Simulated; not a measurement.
AlF, SMILES [Al][F] (connectivity only; charge and spin as stated), neutral, multiplicity 1.

Coordinates come from a PBE0-D3(BJ)/def2-TZVPD optimisation.

Two levels are set side by side: PBE/def2-TZVPD and CAM-B3LYP/def2-TZVPD. Energy differences of separate SCF runs at the same geometry; the states with an electron removed or added have multiplicity 2 and 2. Differences are taken from unrounded values.

```
quantity                            PBE
---------------------------------  ----
vertical ionisation energy (eV)    9.62
vertical singlet–triplet gap (eV)  3.20
```

Problem. These are the PBE values. What does CAM-B3LYP give? (An estimate is asked for; the answer gives what the named calculation found.)

Solution. 
```csv
quantity,CAM-B3LYP,PBE minus CAM-B3LYP
vertical ionisation energy (eV),9.81,-0.19
vertical singlet–triplet gap (eV),3.38,-0.18
```
